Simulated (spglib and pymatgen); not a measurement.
**Li₃AlH₆: a form to analyse**

Given:

```
CELL_PARAMETERS angstrom
      3.97793     2.29666     3.12970
     -3.97793     2.29666     3.12970
      0.00000    -4.59332     3.12970
ATOMIC_POSITIONS crystal
  Li 0.74941 0.56741 0.06096
  Li 0.25059 0.43259 0.93904
  Li 0.06096 0.74941 0.56741
  Li 0.93904 0.25059 0.43259
  Li 0.56741 0.06096 0.74941
  Li 0.43259 0.93904 0.25059
  Al 0.50000 0.50000 0.50000
  Al 0.00000 0.00000 0.00000
  H  0.08894 0.95173 0.29502
  H  0.91106 0.04827 0.70498
  H  0.29502 0.08894 0.95173
  H  0.70498 0.91106 0.04827
  H  0.95173 0.29502 0.08894
  H  0.04827 0.70498 0.91106
  H  0.20509 0.42670 0.56941
  H  0.79491 0.57330 0.43059
  H  0.56941 0.20509 0.42670
  H  0.43059 0.79491 0.57330
  H  0.42670 0.56941 0.20509
  H  0.57330 0.43059 0.79491
```

Problem. Determine the space group and list the independent atoms.

Solution. Trigonal, point group -3, Pearson symbol hR20; the primitive cell holds 20 atoms. Sites, in one of the equivalent choices of origin:

Space group R-3, hexagonal axes (No. 148); a = b = 7.9559 Å, c = 9.3891 Å, α = β = 90.00°, γ = 120.00°

```tsv
atom	site	symmetry	x	y	z
Li	18f	1	0.0432	0.2684	0.2074
Al	3b	-3.	0.0000	0.0000	0.5000
Al	3a	-3.	0.0000	0.0000	0.0000
H	18f	1	0.1831	0.1602	0.1119
H	18f	1	0.0263	0.1953	0.4004
```

Structure: Materials Project mp-31096, relaxed with DFT. Analysis: spglib and pymatgen, 0.01 Å.
